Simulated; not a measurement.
DFT, PBE, plane waves, the program's default PAW files: diamond-structure Si, atoms displaced (Si512), 512 atoms. Basis and mesh were picked for this test and aren't claimed converged.

```yaml
cell: 21.72, 21.72, 21.72 Å; 90, 90, 90°
task: single point
k mesh: 1×1×1
hamiltonian.xc: pbe
kind_of_files: paw
scf.occupations.method: fixed
scf.eigensolver.kind: davidson
scf.eigensolver.mixed_precision: true
output.forces: true
memory maximum (--max-ram): 600GiB
accuracy: medium (default)
basis.precision: auto (default)
basis.xc_grid: 2 (default)
scf.mixing.algorithm: auto (default)
scf.mixing.preconditioner: auto (default)
scf.convergence.dr2_threshold: 1e-06 (default)
scf.lower_state_search: light (default)
k-points after symmetry: 1
bands_at_the_start: 1536
electrons: 2048
plane waves at Γ: 200477
cutoff (eV): 420
FFT grid: 150×150×150
symmetry_operations: 1
```

Machine: one whole node with four NVIDIA GB200 cards and two Grace (Neoverse V2) sockets of 72 cores, of which 136 in all may be used; each card has its host threads on the socket beside it.

Run on 1 card, 32 host threads, it takes 14 s from launch to exit:

```bash
OMP_NUM_THREADS=32 DFT_TIMINGS=1 dft run --backend cuda --devices 1 --threads 32 --max-ram 600GiB --events-out run.ndjson --runs-dir run.runs --progress --plain run.yaml
```

From its output:

```
precision: basis.precision auto
Crystal: 512 atoms, lattice volume = 10252.255 Å³
Basis set: ecut = 420 eV, 200477 PW (Γ), exchange–correlation on 300×300×300 points (8 copies of the dense FFT grid, shifted against one another)
Bands: 1536, of which v1, the nominal top of the filled ones, is band 1024 counted from 1 (1023 counted from 0)
Symmetry: 1 space group operations
k-points: 1
Initial density: superposition of atomic densities (neutral atoms: chi_scale 0, normalization atom), corrected by the library's trained network
Initial wavefunctions: pseudopotential atomic-orbital guess
Eigensolver: davidson (1 slots, one band per worker (shared LLC: teams do not pay))
Memory: 62.12 GiB modelled of 545.45 GiB budget (scf loop, 11 %)
Memory: 8.44 GiB modelled of 545.45 GiB budget (cold-start seed, 2 %)
Memory: 13.96 GiB modelled of 545.45 GiB budget (energy derivatives, 3 %)
preconditioner: auto → Resta
...
── phase timings ───────────────────────
phase                  total
diag                 11.678s
complement_search     0.187s
forces                0.172s
density               0.162s
potential             0.122s
mixing                0.020s
xc_out                0.015s
paw_out               0.006s
energy_assemble       0.003s
fermi                 0.000s
energy                0.000s
hubbard               0.000s
work_function         0.000s
efg                   0.000s
charged_cell          0.000s
Σ                    12.364s
```

Times are medians of repeated runs, from launch to exit, start-up of the cards included. No other job ran on the node; its own services took about 4 cores, and under one core (or 1.5 %) of those that a run was pinned to. Unless noted, each process is bound to its own block of adjacent cores. The build: release build for Arm (Neoverse V2), with CUDA, one process with threads; another build can shift the numbers. Scratch files lie in a memory file system.

Question: Read the timing block: which change would cut the largest part, on the same cores and with the result kept within 1.0 meV/atom in energy, 10 meV/Å in forces (largest component)?

Answer: The largest part is band solves (diag), 85 % of the time. The iterations made 42196 applications of H to a band, on 1 k-point in 1 slot. One change that relieves it (others may too): going from scf.eigensolver.kind = davidson, scf.eigensolver.mixed_precision = true, scf.eigensolver.real_solve = not set to scf.eigensolver.kind = auto (default), scf.eigensolver.mixed_precision = false (default), scf.eigensolver.real_solve = false, one of the fastest of the measured ones that keep the result: 14 s to 3.3 s (4.1× as fast). The largest move is in band solves (diag): 12 s to 1.5 s. The band solves carry the change: the iterations make 42196 against 17844 applications of H to a band, at 0.28 against 0.085 ms of diag time each. As resolved by the program: band solver davidson against band_cg. These two results differ by: energy under 0.001 meV/atom, forces (largest component) 0.0070 meV/Å. Others tried: scf.eigensolver.real_solve = not set, scf.eigensolver.kind = auto (default), scf.eigensolver.mixed_precision = false (default) (3.3 s); scf.eigensolver.real_solve = not set, scf.eigensolver.gamma_real = false, scf.eigensolver.kind = auto (default), scf.eigensolver.mixed_precision = false (default) (3.8 s); scf.eigensolver.real_solve = not set, scf.eigensolver.kind = davidson, scf.eigensolver.mixed_precision = false (default) (8.8 s); scf.eigensolver.real_solve = not set, scf.eigensolver.kind = auto (default), scf.eigensolver.mixed_precision = true (14 s).

Keys are those of the program.
